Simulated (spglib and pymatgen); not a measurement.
Zr2InCo2 in P4/mbm

Space group P4/mbm (No. 127); a = b = 7.205 Å, c = 3.365 Å, α = β = γ = 90.00°

| atom | site | symmetry | x | y | z |
|---|---|---|---|---|---|
| Zr | 4h | m.2m | 0.1725 | 0.3275 | 0.5000 |
| In | 2a | 4/m.. | 0.0000 | 0.0000 | 0.0000 |
| Co | 4g | m.2m | 0.3828 | 0.1172 | 0.0000 |

The cell is strained by -3 % along [100]; perpendicular directions and fractional coordinates are kept.

Give the symmetry of the changed crystal and its independent sites.

Orthorhombic, point group mmm (order 8, from 16), Pearson symbol oP10. Sites in one of the equivalent settings:

Space group Pbam (No. 55); a = 6.989 Å, b = 7.205 Å, c = 3.365 Å, α = 90.00°, β = 90.00°, γ = 90.00°

| atom | site | symmetry | x | y | z |
|---|---|---|---|---|---|
| Zr | 4h | ..m | 0.1725 | 0.3275 | 0.5000 |
| In | 2a | ..2/m | 0.0000 | 0.0000 | 0.0000 |
| Co | 4g | ..m | 0.3828 | 0.1172 | 0.0000 |

The structure is the DFT-relaxed one (GGA, GGA+U or r2SCAN) of Materials Project entry mp-22150. Worked out with spglib and pymatgen to 0.01 Å.
